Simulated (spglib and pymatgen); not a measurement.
A powder of Ta is tetragonal.

Simulated powder pattern, Co Kα, λ = 1.79026 Å (kinematic, ideal powder, no thermal factors, no anomalous dispersion; the 18 strongest lines at most, above 1 %, up to 2θ = 90°):

```csv
2θ (°),I/Imax (%)
39.42,20
42.33,77
43.62,37
44.67,31
45.91,66
46.97,100
48.16,47
49.47,9.7
51.75,11
75.46,21
76.52,7.6
76.86,25
77.27,11
77.76,12
79.21,19
79.85,8.4
82.51,11
84.84,12
```

**Question.** Index the lines and give the lattice centring and cell parameters.

**Answer.** Centring P, a = 10.2221 Å, b = 10.2221 Å, c = 5.3082 Å, α = 90.00°, β = 90.00°, γ = 90.00°. Lines: 39.42° (002), 42.33° (410), 43.62° (330), 44.67° (202), 45.91° (212), 46.97° (411), 48.16° (331), 49.47° (222), 51.75° (312), 75.46° (532), 76.52° (550), 76.86° (413), 77.27° (602), 77.76° (333), 79.21° (720), 79.85° (551)+(711), 82.51° (721), 84.84° (004). The structure behind the pattern has space group P-42₁m (No. 113); the lines alone need not fix it.

The structure is the DFT-relaxed one (GGA, GGA+U or r2SCAN) of Materials Project entry mp-42. Analysis: spglib and pymatgen, 0.01 Å.
